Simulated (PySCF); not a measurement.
CF₃I, charge +1, doublet, geometry from GFN2-xTB (a state made from the parent by changing its charge; the spin is typed, not shown lowest) (all electrons, no relativity); PySCF with B3LYP/STO-3G.

Here is a job for PySCF.
```python
from pyscf import gto, scf, dft

mol = gto.Mole()
mol.atom = '''
    F    -1.79775199    1.18889649   -0.24030352
    C    -1.51379715   -0.03285996   -0.03914968
    F    -1.79645323   -0.48453101    1.11405492
    F    -1.73419829   -0.82002900   -1.01155405
    I     1.07619650    0.02336097    0.02783249
'''
mol.basis = 'sto-3g'
mol.charge = 1
mol.spin = 1
mol.verbose = 4
mol.build()

mf = dft.UKS(mol)
mf.xc = 'b3lyp'
mf.kernel()
```

Task: Predict the main parts of the log of this PySCF run.

Result: 
```
PySCF version 2.14.0

[INPUT] verbose = 4
[INPUT] num. atoms = 5
[INPUT] num. electrons = 85
[INPUT] charge = 1
[INPUT] spin (= nelec alpha-beta = 2S) = 1
[INPUT] symmetry False subgroup None
[INPUT] Mole.unit = angstrom
[INPUT] Symbol           X                Y                Z      unit          X                Y                Z       unit  Magmom
[INPUT]  1 F     -1.797751990000   1.188896490000  -0.240303520000 AA   -3.397258900992   2.246688756557  -0.454107839569 Bohr   0.0
[INPUT]  2 C     -1.513797150000  -0.032859960000  -0.039149680000 AA   -2.860662021647  -0.062096324864  -0.073982173064 Bohr   0.0
[INPUT]  3 F     -1.796453230000  -0.484531010000   1.114054920000 AA   -3.394804600290  -0.915630907759   2.105258686524 Bohr   0.0
[INPUT]  4 F     -1.734198290000  -0.820029000000  -1.011554050000 AA   -3.277159813789  -1.549630224201  -1.911560114695 Bohr   0.0
[INPUT]  5 I      1.076196500000   0.023360970000   0.027832490000 AA    2.033716641215   0.044145835304   0.052595783465 Bohr   0.0

nuclear repulsion = 435.414492186084
number of shells = 23
number of NR pGTOs = 141
number of NR cGTOs = 47
basis = sto-3g
ecp = {}

******** <class 'pyscf.dft.uks.UKS'> ********
method = UKS
initial guess = minao
damping factor = 0
level_shift factor = 0
DIIS = <class 'pyscf.scf.diis.CDIIS'>
diis_start_cycle = 1
diis_space = 8
diis_damp = 0
SCF conv_tol = 1e-09
SCF conv_tol_grad = None
SCF max_cycles = 50
direct_scf = True
direct_scf_tol = 1e-13
number electrons alpha = 43  beta = 42
XC library pyscf.dft.libxc version 7.1.2
    S. Lehtola, C. Steigemann, M. J. T. Oliveira, and M. A. L. Marques,  SoftwareX 7, 1–5 (2018)
XC functionals = b3lyp
    P. J. Stephens, F. J. Devlin, C. F. Chabalowski, and M. J. Frisch,  J. Phys. Chem. 98, 11623 (1994)
radial grids:
    Treutler-Ahlrichs [JCP 102, 346 (1995); DOI:10.1063/1.469408] (M4) radial grids

becke partition: Becke, JCP 88, 2547 (1988); DOI:10.1063/1.454033
pruning grids: <function nwchem_prune>
grids dens level: 3
symmetrized grids: False
atomic radii adjust function: <function treutler_atomic_radii_adjust>
small_rho_cutoff = 0
Set gradient conv threshold to 3.16228e-05
tot grids = 78864
init E= -7164.75148943287

cycle= 1 E= -7184.71488714443  delta_E=  -20  |g|= 0.501  |ddm|= 2.25
cycle= 2 E= -7178.64188329333  delta_E= 6.07  |g|= 1.23  |ddm|= 5.99
cycle= 3 E= -7184.91763118097  delta_E= -6.28  |g|= 0.346  |ddm|= 5.78

cycle= 4 E= -7185.16723627831  delta_E= -0.25  |g|= 0.311  |ddm|= 2.04
cycle= 5 E= -7185.23430630786  delta_E= -0.0671  |g|= 0.236  |ddm|= 0.274
cycle= 6 E= -7185.28881578161  delta_E= -0.0545  |g|= 0.154  |ddm|= 0.283
cycle= 7 E= -7185.32605000309  delta_E= -0.0372  |g|= 0.0516  |ddm|= 0.381
cycle= 8 E= -7185.32902443353  delta_E= -0.00297  |g|= 0.0298  |ddm|= 0.0799
cycle= 9 E= -7185.33077637087  delta_E= -0.00175  |g|= 0.00212  |ddm|= 0.116
cycle= 10 E= -7185.33078546995  delta_E= -9.1e-06  |g|= 0.000209  |ddm|= 0.00936
cycle= 11 E= -7185.33078558343  delta_E= -1.13e-07  |g|= 0.00012  |ddm|= 0.00122
cycle= 12 E= -7185.33078561269  delta_E= -2.93e-08  |g|= 6.36e-05  |ddm|= 0.000558
cycle= 13 E= -7185.33078561658  delta_E= -3.89e-09  |g|= 7.44e-06  |ddm|= 0.000169
cycle= 14 E= -7185.33078561676  delta_E= -1.82e-10  |g|= 1.84e-06  |ddm|= 5.4e-05
Extra cycle  E= -7185.33078561677  delta_E= -1.36e-11  |g|= 1.46e-06  |ddm|= 1.06e-05
converged SCF energy = -7185.33078561677  <S^2> = 0.75246265  2S+1 = 2.0024611
```
